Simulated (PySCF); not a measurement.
Gas-phase reaction: 3 CH3SiH + SiH4 = (CH3)3SiH + c-Si3H6

Computed with PySCF and rigid-rotor harmonic-oscillator thermochemistry at 1 bar. † marks an energy on the PBE0/def2-TZVP geometry and frequencies; other levels use their own. MP2 freezes the core. 6-31G* has spherical d functions here. All species are closed-shell singlets. CH3SiH, c-Si3H6: computed as isolated molecules; such fragments, hydroxides, amides, oligomers or adducts are transient or little studied in the gas. MP2 isn't extrapolated to the basis-set limit.

```tsv
level	ΔH°(298 K), kJ
HF/6-31G*	___
M06-2X/def2-TZVP†	-529
MP2/def2-TZVPP†	-573
PBE/def2-TZVP†	-567
PBE0/def2-TZVP	___
```

Task: What belongs in the gaps?

Result: 
- HF/6-31G*, ΔH°(298 K), kJ: -458
- PBE0/def2-TZVP, ΔH°(298 K), kJ: -586
